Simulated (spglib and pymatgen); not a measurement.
Ta2InS4 in Imm2

Space group Imm2 (No. 44); a = 3.352 Å, b = 15.994 Å, c = 5.796 Å, α = β = γ = 90.00°

```tsv
atom	site	symmetry	x	y	z
Ta	4d	m..	0.0000	0.2495	0.0046
In	2b	mm2	0.5000	0.0000	0.4751
S	4d	m..	0.0000	0.1536	0.6710
S	4d	m..	0.5000	0.1530	0.1711
```

All S atoms are moved by 0.15 Å along [110], the rest is kept.

Problem. Give the symmetry of the changed crystal and its independent sites.

Solution. Triclinic, point group 1 (order 1, from 4), Pearson symbol aP7. Geometry alone; nothing is said of energy. Sites in one of the equivalent settings:

Space group P1 (No. 1); a = 3.352 Å, b = 5.796 Å, c = 8.670 Å, α = 109.53°, β = 101.15°, γ = 90.00°

```csv
atom,site,symmetry,x,y,z
Ta,1a,1,0.7505,0.7551,0.5011
Ta,1a,1,0.2495,0.2540,0.4989
In,1a,1,0.5000,0.4751,0.0000
S,1a,1,0.1536,0.8154,0.2888
S,1a,1,0.8464,0.5082,0.6745
S,1a,1,0.6530,0.3150,0.2877
S,1a,1,0.3469,0.0089,0.6755
```

Structure: Materials Project mp-1218110, relaxed with DFT. Worked out with spglib and pymatgen to 0.01 Å.
